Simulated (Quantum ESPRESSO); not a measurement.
## BaSrI₄: field gradients at the nuclei

```xyz
6
Lattice="2.9350 1.6945 9.3638 -2.9350 1.6945 9.3638 0.0000 -3.3891 9.3638" Properties=species:S:1:pos:R:3 pbc="T T T"
Ba     0.0000     0.0000     0.0000
Sr     0.0000     0.0000    14.0457
I      0.0000     0.0000    17.4954
I      0.0000     0.0000    10.5960
I      0.0000     0.0000    24.4650
I      0.0000     0.0000     3.6264
```
The cell comes from the Materials Project (a computed structure). It is BaSrI4 in R-3m; whether this form has been observed was not checked. Stability against distortions was not tested.

Computed: field gradients by PBE PAW (JTH datasets; density from pw.x of a modified build of Quantum ESPRESSO, gradients reconstructed from it by a script), 20 Ha, k-mesh 5×5×5 through Γ.

```csv
site,site symmetry,Vzz (a.u.),η_Q,∣C_Q∣ (MHz)
Ba (atom 1),-3m,-0.053,0.00,3.06 (¹³⁷Ba)
Sr (atom 2),-3m,-0.054,0.00,3.89 (⁸⁷Sr)
"I1 (atoms 3, 4)",3m,0.213,0.00,34.9 (¹²⁷I)
"I2 (atoms 5, 6)",3m,-0.203,0.00,33.1 (¹²⁷I)
```

Quadrupole moments taken as inputs (sizes, barn, from the tables of PySCF and pymatgen): ¹³⁷Ba 0.245, ⁸⁷Sr 0.305, ¹²⁷I 0.696.

Principal values are ordered |Vxx| ≤ |Vyy| ≤ |Vzz|, η = (Vxx − Vyy)/Vzz, and C_Q = eQVzz/h is given by its size. Cores are frozen. Ba, Sr, I had no test against all-electron runs. Spin–orbit coupling is left out, a limit on Ba, I. Static lattice: thermal averaging is not included.
